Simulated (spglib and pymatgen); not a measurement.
Space group I4₁md (No. 109); a = b = 4.3748 Å, c = 14.2350 Å, α = β = γ = 90.00°

```json
[
 {"atom": "La", "site": "4a", "symmetry": "2mm.", "x": "0.0000", "y": "0.0000", "z": "0.2443"},
 {"atom": "Ge", "site": "4a", "symmetry": "2mm.", "x": "0.0000", "y": "0.0000", "z": "0.6655"},
 {"atom": "Ir", "site": "4a", "symmetry": "2mm.", "x": "0.0000", "y": "0.0000", "z": "0.8382"}
]
```

The cell is strained by +2 % along [001]; perpendicular directions and fractional coordinates are kept.

Q: What space group results, and how do the sites split?

A: Tetragonal, point group 4mm (order 8, from 8), Pearson symbol tI12. Geometry alone; nothing is said of energy. Sites in one of the equivalent settings:

Space group I4₁md (No. 109); a = 4.3748 Å, b = 4.3748 Å, c = 14.5197 Å, α = 90.00°, β = 90.00°, γ = 90.00°

```tsv
atom	site	symmetry	x	y	z
La	4a	2mm.	0.0000	0.0000	0.2443
Ge	4a	2mm.	0.0000	0.0000	0.6655
Ir	4a	2mm.	0.0000	0.0000	0.8382
```

The structure is the DFT-relaxed one (GGA, GGA+U or r2SCAN) of Materials Project entry mp-1077512. Analysis: spglib and pymatgen, 0.01 Å.
